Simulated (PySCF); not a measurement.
Gas-phase reaction: SeF₆ = SeF₄ + 2 F

Method: PySCF energies plus ideal-gas RRHO corrections (1 bar). † marks an energy on the PBE0/def2-TZVP geometry and frequencies; other levels use their own. MP2 freezes the core. Open shells (unrestricted): F (multiplicity 2); the rest are closed-shell singlets. Spin-orbit splitting is ignored; it lowers the true energy and changes the entropy of F. Se: all electrons, no relativistic terms. MP2 isn't extrapolated to the basis-set limit.

M06-2X/def2-TZVP† gives ΔH°(298 K) = 557 kJ.

Problem. What do MP2/def2-SVP†, PBE0/def2-QZVP†, PBE0/def2-TZVP give?

Solution. MP2/def2-SVP†: 536 kJ; PBE0/def2-QZVP†: 515 kJ; PBE0/def2-TZVP: 516 kJ. For scale, ΔH°(298 K) is 557 kJ at this level, 529 kJ at ωB97M-V/def2-TZVP†, and runs from 216 to 721 kJ over the 19 levels computed.
